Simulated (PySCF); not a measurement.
C2H2 (SMILES [C]=C), singlet, geometry from GFN2-xTB, with bond 2-1 at 1.8 times its length; CASSCF(8,8)/cc-pVDZ (PySCF).

PySCF was given this input:
```python
from pyscf import gto, scf, mcscf
import numpy

mol = gto.Mole()
mol.atom = '''
    C    -0.420411    0.048411    0.192047
    C     1.668956   -0.192183   -0.762392
    H    -0.633152    0.740701    0.994691
    H    -1.286474   -0.519653   -0.117792
'''
mol.basis = 'cc-pvdz'
mol.charge = 0
mol.spin = 0
mol.verbose = 4
mol.build()

mf = scf.RHF(mol)
mf.kernel()
mc = mcscf.CASSCF(mf, 8, 8)
mc.fix_spin_(ss=0.0)
mc.kernel()
occ = numpy.linalg.eigvalsh(mc.fcisolver.make_rdm1(mc.ci, mc.ncas, mc.nelecas))[::-1]
ss = mc.fcisolver.spin_square(mc.ci, mc.ncas, mc.nelecas)[0]
print('natural occupations', occ.round(4), ' <S^2>', round(ss, 4))
```

Q: What does PySCF print? Leave out banner, timings and long lists.

A: 
```
PySCF version 2.14.0

[INPUT] verbose = 4
[INPUT] num. atoms = 4
[INPUT] num. electrons = 14
[INPUT] charge = 0
[INPUT] spin (= nelec alpha-beta = 2S) = 0
[INPUT] symmetry False subgroup None
[INPUT] Mole.unit = angstrom
[INPUT] Symbol           X                Y                Z      unit          X                Y                Z       unit  Magmom
[...]
nuclear repulsion = 16.5026025407676
number of shells = 16
number of NR pGTOs = 66
number of NR cGTOs = 38
basis = cc-pvdz
ecp = {}

******** <class 'pyscf.scf.hf.RHF'> ********
method = RHF
initial guess = minao
damping factor = 0
level_shift factor = 0
DIIS = <class 'pyscf.scf.diis.CDIIS'>
diis_start_cycle = 1
diis_space = 8
diis_damp = 0
SCF conv_tol = 1e-09
SCF conv_tol_grad = None
SCF max_cycles = 50
direct_scf = True
direct_scf_tol = 1e-13
Set gradient conv threshold to 3.16228e-05
Initial guess from minao.
init E= -75.9695872331663
[...]
cycle= 1 E= -76.1666884510796  delta_E= -0.197  |g|= 0.705  |ddm|= 1.73
[...]
cycle= 2 E= -75.6178579964839  delta_E= 0.549  |g|= 1.51  |ddm|= 1.91
[...]
cycle= 3 E= -76.424685105471  delta_E= -0.807  |g|= 0.323  |ddm|=    1
[...]
cycle= 4 E= -76.4570317529225  delta_E= -0.0323  |g|= 0.153  |ddm|= 0.175
[...]
cycle= 5 E= -76.4704964109958  delta_E= -0.0135  |g|= 0.0859  |ddm|= 0.174
[...]
cycle= 6 E= -76.4772426523161  delta_E= -0.00675  |g|= 0.0791  |ddm|= 0.125
[...]
cycle= 7 E= -76.5032627321986  delta_E= -0.026  |g|= 0.0332  |ddm|= 0.676
[...]
cycle= 8 E= -76.4999868132974  delta_E= 0.00328  |g|= 0.0457  |ddm|= 0.159
[...]
cycle= 9 E= -76.5037011267801  delta_E= -0.00371  |g|= 0.0219  |ddm|= 0.372
[...]
cycle= 10 E= -76.5043374432156  delta_E= -0.000636  |g|= 0.000737  |ddm|= 0.0973
[...]
cycle= 11 E= -76.5043382827883  delta_E= -8.4e-07  |g|= 0.000288  |ddm|= 0.0037
[...]
cycle= 12 E= -76.5043383473129  delta_E= -6.45e-08  |g|= 6.99e-05  |ddm|= 0.000702
[...]
cycle= 13 E= -76.5043383491373  delta_E= -1.82e-09  |g|= 8.82e-06  |ddm|= 0.000148
[...]
cycle= 14 E= -76.5043383492592  delta_E= -1.22e-10  |g|= 4.24e-06  |ddm|= 2.68e-05
[...]
Extra cycle  E= -76.5043383492763  delta_E= -1.71e-11  |g|= 2.33e-06  |ddm|= 7.38e-06
converged SCF energy = -76.5043383492763

******** <class 'pyscf.mcscf.mc1step.CASSCF'> ********
CAS (4e+4e, 8o), ncore = 3, nvir = 27
max_cycle_macro = 50
max_cycle_micro = 4
conv_tol = 1e-07
conv_tol_grad = None
orbital rotation max_stepsize = 0.02
orbital rotation threshold for CI restart = 0.01
augmented hessian ah_max_cycle = 30
augmented hessian ah_conv_tol = 1e-12
augmented hessian ah_linear dependence = 1e-14
augmented hessian ah_level shift = 1e-08
augmented hessian ah_start_tol = 2.5
augmented hessian ah_start_cycle = 3
augmented hessian ah_grad_trust_region = 3
kf_trust_region = 3
kf_interval = 4
ci_response_space = 4
ci_grad_trust_region = 3
with_dep4 0
natorb = False
canonicalization = True
sorting_mo_energy = False
ao2mo_level = 2
internal_rotation = False
******** <class 'pyscf.fci.addons.SpinPenaltyFCISolver'> ********
max. cycles = 50
conv_tol = 1e-08
davidson only = True
linear dependence = 1e-12
level shift = 0.001
max iter space = 12
nroots = 1
pspace_size = 400
spin = None
CASCI E = -76.6109098554286  S^2 = 0.0000000
Set conv_tol_grad to 0.000316228
macro iter   1 ( 21 JK    4 micro), CASSCF E = -76.6603025547520  dE = -4.93926993e-02  S^2 = 0.0000000
               |grad[o]|=0.171  |grad[c]|=0.0524  |ddm|=0.129  |maxRot[o]|=0.257
macro iter   2 ( 21 JK    4 micro), CASSCF E = -76.6644902937340  dE = -4.18773898e-03  S^2 = 0.0000000
               |grad[o]|=0.037  |grad[c]|=0.00662  |ddm|=0.00807  |maxRot[o]|=0.292
macro iter   3 ( 21 JK    4 micro), CASSCF E = -76.6673336958886  dE = -2.84340215e-03  S^2 = 0.0000000
               |grad[o]|=0.0154  |grad[c]|=0.0149  |ddm|=0.00831  |maxRot[o]|= 0.25
macro iter   4 ( 21 JK    4 micro), CASSCF E = -76.6690905794314  dE = -1.75688354e-03  S^2 = 0.0000000
               |grad[o]|=0.00539  |grad[c]|=0.0105  |ddm|=0.0101  |maxRot[o]|=0.209
macro iter   5 ( 21 JK    4 micro), CASSCF E = -76.6693514640486  dE = -2.60884617e-04  S^2 = 0.0000000
               |grad[o]|=0.00307  |grad[c]|=0.00514  |ddm|=0.00346  |maxRot[o]|=0.0659
macro iter   6 ( 21 JK    4 micro), CASSCF E = -76.6694357936073  dE = -8.43295587e-05  S^2 = 0.0000000
               |grad[o]|=0.00163  |grad[c]|=0.00385  |ddm|=0.00212  |maxRot[o]|=0.0376
macro iter   7 (  7 JK    2 micro), CASSCF E = -76.6694610633695  dE = -2.52697622e-05  S^2 = 0.0000000
               |grad[o]|=0.000976  |grad[c]|=0.0011  |ddm|=0.000779  |maxRot[o]|=0.0699
macro iter   8 (  7 JK    2 micro), CASSCF E = -76.6694822188613  dE = -2.11554917e-05  S^2 = 0.0000000
               |grad[o]|=0.000839  |grad[c]|=0.00127  |ddm|=0.000777  |maxRot[o]|=0.0699
macro iter   9 (  7 JK    2 micro), CASSCF E = -76.6695091146471  dE = -2.68957858e-05  S^2 = 0.0000000
               |grad[o]|=0.000809  |grad[c]|=0.0014  |ddm|=0.000843  |maxRot[o]|=0.0699
macro iter  10 (  7 JK    2 micro), CASSCF E = -76.6695425653361  dE = -3.34506890e-05  S^2 = 0.0000000
               |grad[o]|=0.00083  |grad[c]|=0.00166  |ddm|=0.000911  |maxRot[o]|=0.0699
macro iter  11 (  7 JK    2 micro), CASSCF E = -76.6695821327467  dE = -3.95674106e-05  S^2 = 0.0000000
               |grad[o]|=0.000885  |grad[c]|=0.00199  |ddm|=0.000985  |maxRot[o]|=0.0699
macro iter  12 (  7 JK    2 micro), CASSCF E = -76.6696274993858  dE = -4.53666391e-05  S^2 = 0.0000000
               |grad[o]|=0.000984  |grad[c]|=0.00236  |ddm|=0.00102  |maxRot[o]|=0.0699
macro iter  13 (  7 JK    2 micro), CASSCF E = -76.6696778379248  dE = -5.03385391e-05  S^2 = 0.0000000
               |grad[o]|=0.0011  |grad[c]|=0.00271  |ddm|=0.00107  |maxRot[o]|=0.0699
macro iter  14 (  7 JK    2 micro), CASSCF E = -76.6697324667909  dE = -5.46288661e-05  S^2 = 0.0000000
               |grad[o]|=0.00122  |grad[c]|=0.00305  |ddm|=0.00111  |maxRot[o]|=0.0699
[...]
macro iter  22 ( 21 JK    4 micro), CASSCF E = -76.6698094926567  dE = -5.45232250e-06  S^2 = 0.0000000
               |grad[o]|=0.00163  |grad[c]|=0.00474  |ddm|=0.000821  |maxRot[o]|=0.0068
macro iter  23 ( 21 JK    4 micro), CASSCF E = -76.6698142124166  dE = -4.71975986e-06  S^2 = 0.0000000
               |grad[o]|=0.00164  |grad[c]|=0.00474  |ddm|=0.000819  |maxRot[o]|=0.00642
macro iter  24 ( 21 JK    4 micro), CASSCF E = -76.6698183017538  dE = -4.08933717e-06  S^2 = 0.0000000
               |grad[o]|=0.00163  |grad[c]|=0.00473  |ddm|=0.000821  |maxRot[o]|=0.00602
macro iter  25 ( 21 JK    4 micro), CASSCF E = -76.6698218447122  dE = -3.54295841e-06  S^2 = 0.0000000
               |grad[o]|=0.00163  |grad[c]|=0.00473  |ddm|=0.000812  |maxRot[o]|=0.00566
macro iter  26 ( 21 JK    4 micro), CASSCF E = -76.6698249123002  dE = -3.06758805e-06  S^2 = 0.0000000
               |grad[o]|=0.00163  |grad[c]|=0.00473  |ddm|=0.000805  |maxRot[o]|=0.00528
macro iter  27 ( 21 JK    4 micro), CASSCF E = -76.6698275598561  dE = -2.64755585e-06  S^2 = 0.0000000
               |grad[o]|=0.00162  |grad[c]|=0.00473  |ddm|=0.000809  |maxRot[o]|=0.00494
macro iter  28 ( 21 JK    4 micro), CASSCF E = -76.6698298415846  dE = -2.28172848e-06  S^2 = 0.0000000
               |grad[o]|=0.00162  |grad[c]|=0.00473  |ddm|=0.000809  |maxRot[o]|=0.00459
macro iter  29 ( 21 JK    4 micro), CASSCF E = -76.6698318065991  dE = -1.96501450e-06  S^2 = 0.0000000
               |grad[o]|=0.00162  |grad[c]|=0.00473  |ddm|=0.000813  |maxRot[o]|=0.00427
macro iter  30 ( 21 JK    4 micro), CASSCF E = -76.6698334962186  dE = -1.68961958e-06  S^2 = 0.0000000
               |grad[o]|=0.00162  |grad[c]|=0.00472  |ddm|=0.000808  |maxRot[o]|=0.00396
macro iter  31 ( 21 JK    4 micro), CASSCF E = -76.6698349489784  dE = -1.45275973e-06  S^2 = 0.0000000
               |grad[o]|=0.00161  |grad[c]|=0.00472  |ddm|=0.000801  |maxRot[o]|=0.00368
macro iter  32 ( 21 JK    4 micro), CASSCF E = -76.6698361915553  dE = -1.24257690e-06  S^2 = 0.0000000
               |grad[o]|=0.00161  |grad[c]|=0.00473  |ddm|=0.000804  |maxRot[o]|=0.00341
macro iter  33 ( 21 JK    4 micro), CASSCF E = -76.6698372574914  dE = -1.06593612e-06  S^2 = 0.0000000
               |grad[o]|=0.00161  |grad[c]|=0.00473  |ddm|=0.000806  |maxRot[o]|=0.00315
macro iter  34 ( 21 JK    4 micro), CASSCF E = -76.6698381689802  dE = -9.11488769e-07  S^2 = 0.0000000
               |grad[o]|=0.00161  |grad[c]|=0.00472  |ddm|=0.000807  |maxRot[o]|=0.00292
macro iter  35 ( 21 JK    4 micro), CASSCF E = -76.6698389512305  dE = -7.82250339e-07  S^2 = 0.0000000
               |grad[o]|=0.00161  |grad[c]|=0.00472  |ddm|=0.000806  |maxRot[o]|=0.00269
macro iter  36 ( 21 JK    4 micro), CASSCF E = -76.6698396191906  dE = -6.67960123e-07  S^2 = 0.0000000
               |grad[o]|=0.00161  |grad[c]|=0.00472  |ddm|=0.000799  |maxRot[o]|=0.00249
macro iter  37 ( 21 JK    4 micro), CASSCF E = -76.6698401896927  dE = -5.70502038e-07  S^2 = 0.0000000
               |grad[o]|=0.00161  |grad[c]|=0.00472  |ddm|=0.000803  |maxRot[o]|=0.0023
macro iter  38 ( 21 JK    4 micro), CASSCF E = -76.6698406761427  dE = -4.86450020e-07  S^2 = 0.0000000
               |grad[o]|=0.00161  |grad[c]|=0.00472  |ddm|=0.000804  |maxRot[o]|=0.00212
macro iter  39 ( 21 JK    4 micro), CASSCF E = -76.6698410925415  dE = -4.16398777e-07  S^2 = 0.0000000
               |grad[o]|=0.00161  |grad[c]|=0.00472  |ddm|=0.000808  |maxRot[o]|=0.00195
macro iter  40 ( 21 JK    4 micro), CASSCF E = -76.6698414480768  dE = -3.55535320e-07  S^2 = 0.0000000
               |grad[o]|=0.00161  |grad[c]|=0.00472  |ddm|=0.000802  |maxRot[o]|=0.0018
macro iter  41 ( 21 JK    4 micro), CASSCF E = -76.6698417510153  dE = -3.02938503e-07  S^2 = 0.0000000
               |grad[o]|=0.00161  |grad[c]|=0.00472  |ddm|=0.0008  |maxRot[o]|=0.00166
macro iter  42 ( 21 JK    4 micro), CASSCF E = -76.6698420076251  dE = -2.56609795e-07  S^2 = 0.0000000
               |grad[o]|=0.00161  |grad[c]|=0.00472  |ddm|=0.000802  |maxRot[o]|=0.00153
macro iter  43 ( 21 JK    4 micro), CASSCF E = -76.6698422260416  dE = -2.18416531e-07  S^2 = 0.0000000
               |grad[o]|=0.00161  |grad[c]|=0.00472  |ddm|=0.000805  |maxRot[o]|=0.00141
macro iter  44 ( 21 JK    4 micro), CASSCF E = -76.6698424130581  dE = -1.87016539e-07  S^2 = 0.0000000
               |grad[o]|=0.00161  |grad[c]|=0.00472  |ddm|=0.000804  |maxRot[o]|=0.00129
macro iter  45 ( 21 JK    4 micro), CASSCF E = -76.6698425719001  dE = -1.58841956e-07  S^2 = 0.0000000
               |grad[o]|=0.00161  |grad[c]|=0.00472  |ddm|=0.000803  |maxRot[o]|=0.00119
macro iter  46 ( 21 JK    4 micro), CASSCF E = -76.6698427072411  dE = -1.35340983e-07  S^2 = 0.0000000
               |grad[o]|=0.00161  |grad[c]|=0.00472  |ddm|=0.000799  |maxRot[o]|=0.00109
macro iter  47 ( 21 JK    4 micro), CASSCF E = -76.6698428206866  dE = -1.13445495e-07  S^2 = 0.0000000
               |grad[o]|=0.00161  |grad[c]|=0.00472  |ddm|=0.000803  |maxRot[o]|=0.001
macro iter  48 ( 21 JK    4 micro), CASSCF E = -76.6698429179235  dE = -9.72369492e-08  S^2 = 0.0000000
               |grad[o]|=0.00162  |grad[c]|=0.00472  |ddm|=0.000804  |maxRot[o]|=0.000923
macro iter  49 ( 17 JK    4 micro), CASSCF E = -76.6698658048131  dE = -2.28868896e-05  S^2 = 0.0000000
               |grad[o]|=0.00162  |grad[c]|=0.000798  |ddm|=0.00053  |maxRot[o]|=0.027
macro iter  50 ( 12 JK    3 micro), CASSCF E = -76.6699223950265  dE = -5.65902134e-05  S^2 = 0.0000000
               |grad[o]|=0.0015  |grad[c]|=0.00294  |ddm|=0.00106  |maxRot[o]|=0.0653
1-step CASSCF not converged,  50 macro (925 JK 183 micro) steps
CASSCF canonicalization
Density matrix diagonal elements [1.93766844 1.99877902 1.56599461 1.23505908 0.76541523 0.05115817
 0.35506024 0.0908652 ]
CASSCF energy = -76.6699223950265
CASCI E = -76.6699223950265  E(CI) = -14.1424269083336  S^2 = 0.0000000
natural occupations [1.9991 1.9457 1.7682 1.4394 0.5611 0.2296 0.0508 0.0061]  <S^2> 0.0
```

Convergence was not reached.
